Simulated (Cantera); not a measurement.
Cantera run:

```python
import numpy as np
import cantera as ct

gas_names = """
    LiF CL NF3 LiCL
""".split()
cond_names = """
    Li3N(s)
""".split()


# ... load() reads the species with a 1 bar reference pressure and builds the phases ...
species = {s.name: s for s in load("nasa_gas.yaml", gas_names) + load("nasa_condensed.yaml", cond_names)}
# Each term lists the table entries of one substance; the one whose range holds T is used.
reactions = {
    'Li3N + 3 LiF(g) + 6 Cl(g) = NF3(g) + 6 LiCl(g)':
        [(-1, ['Li3N(s)']), (-3, ['LiF']), (-6, ['CL']), (1, ['NF3']), (6, ['LiCL'])],
}


def pick(names, T):
    return next(species[n] for n in names if species[n].thermo.min_temp <= T <= species[n].thermo.max_temp)


results = []
for label, terms in reactions.items():
    print(label)
    print("     T/K   dH/kJ  dS/(J/K)   dG/kJ   log10 K")
    for T in [573, 648, 723, 798, 873]:
        used = [(nu, pick(names, T)) for nu, names in terms]
        dH = sum(nu * s.thermo.h(T) for nu, s in used) / 1e6
        dS = sum(nu * s.thermo.s(T) for nu, s in used) / 1e3
        dG = dH - T * dS / 1e3
        logK = -dG * 1e6 / (ct.gas_constant * T * np.log(10))
        results.append((label, T, dH, dS, dG, logK, [s.name for _, s in used]))
        print(f"{T:8g} {dH:8.1f} {dS:8.1f} {dG:8.1f} {logK:8.2f}")
```

It prints:

```
Li3N + 3 LiF(g) + 6 Cl(g) = NF3(g) + 6 LiCl(g)
     T/K   dH/kJ  dS/(J/K)   dG/kJ   log10 K
     573   -861.0   -149.5   -775.3    70.68
     648   -865.4   -156.7   -763.8    61.57
     723   -870.1   -163.6   -751.8    54.32
     798   -875.1   -170.2   -739.3    48.39
     873   -880.4   -176.6   -726.3    43.46
```

Cantera with NASA thermochemical tables; ideal gases at 1 bar, condensed phases pure. Condensed species are held in their standard states even where they would react or evaporate.
